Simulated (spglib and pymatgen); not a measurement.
```cif
data_Na4O24Sr2V8
_chemical_formula_sum 'Na4 Sr2 V8 O24'
_space_group_name_H-M_alt 'P4/nbm :1'
_space_group_IT_number 125
_space_group_name_Hall 'P 4 2 -1ab'
_cell_length_a 10.76081
_cell_length_b 10.76081
_cell_length_c 5.09284
_cell_angle_alpha 90.000
_cell_angle_beta 90.000
_cell_angle_gamma 90.000
loop_
_space_group_symop_operation_xyz
  'x, y, z'
  '-y, x, z'
  '-x, -y, z'
  'y, -x, z'
  'x, -y, -z'
  '-y, -x, -z'
  '-x, y, -z'
  'y, x, -z'
  '-x+1/2, -y+1/2, -z'
  'y+1/2, -x+1/2, -z'
  'x+1/2, y+1/2, -z'
  '-y+1/2, x+1/2, -z'
  '-x+1/2, y+1/2, z'
  'y+1/2, x+1/2, z'
  'x+1/2, -y+1/2, z'
  '-y+1/2, -x+1/2, z'
loop_
_atom_site_label
_atom_site_type_symbol
_atom_site_symmetry_multiplicity
_atom_site_Wyckoff_symbol
_atom_site_fract_x
_atom_site_fract_y
_atom_site_fract_z
_atom_site_occupancy
Na1 Na 4 f 0.25000 0.25000 0.50000 1
Sr1 Sr 2 b 0.50000 0.50000 0.50000 1
V1 V 8 k 0.00000 0.28261 0.00000 1
O1 O 16 n 0.19659 0.06665 0.23699 1
O2 O 8 m 0.11839 0.38161 0.15046 1
```

Question: Compute the powder pattern for neutron radiation (λ = 1.5401 Å).

Answer: Simulated powder pattern, neutron, λ = 1.5401 Å (kinematic, ideal powder, no thermal factors, coherent scattering alone; the 30 strongest lines at most, above 1 %, up to 2θ = 90°):

```tsv
2θ (°)	I/Imax (%)	hkl
11.62	11	(110)
20.97	15	(111)
29.27	11	(221)
34.80	100	(321)
35.20	14	(002)
37.78	25	(401)
38.72	48	(411)
40.01	9.5	(212)
42.68	38	(222)
42.80	38	(510)
44.38	16	(312)
46.85	18	(322)
47.76	12	(440)
53.82	21	(620)
53.95	9.9	(003)
57.70	10	(541)
60.80	15	(710)+(550)
65.52	23	(413)
65.70	16	(721)
70.76	19	(651)
71.20	13	(513)
72.24	35	(712)+(552)
73.23	12	(741)+(811)
74.89	14	(443)
75.65	9.5	(114)
80.70	23	(802)
82.25	14	(841)
82.67	19	(633)
84.00	10	(404)
85.51	12	(930)
```

The structure is the DFT-relaxed one (GGA, GGA+U or r2SCAN) of Materials Project entry mp-18975. Analysis: spglib and pymatgen, 0.01 Å.
